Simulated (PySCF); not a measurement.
Gas-phase reaction: 3 CH₃SiHCl₂ + C₃H₄ (allene) + H₂ = 3 CH₃SiH + 3 CH₂Cl₂

Energies from PySCF, thermal terms from the rigid-rotor harmonic-oscillator model, ideal gas at 1 bar. † marks an energy on the PBE0/def2-TZVP geometry and frequencies. CCSD(T) freezes the core. All species are closed-shell singlets. CH₃SiH: computed as isolated molecules; such fragments, hydroxides, amides, oligomers or adducts are transient or little studied in the gas. CCSD(T) isn't extrapolated to the basis-set limit.

LDA/def2-TZVP† gives ΔH°(298 K) = 1306 kJ.

Task: What do ωB97M-V/def2-TZVP†, CCSD(T)/def2-TZVPP†, BLYP/def2-TZVP† give?

Result: ωB97M-V/def2-TZVP†: 1313 kJ; CCSD(T)/def2-TZVPP†: 1299 kJ; BLYP/def2-TZVP†: 1239 kJ. For scale, ΔH°(298 K) is 1306 kJ at this level, 1313 kJ at ωB97M-V/def2-TZVP†, and runs from 1090 to 1376 kJ over the 20 levels computed.
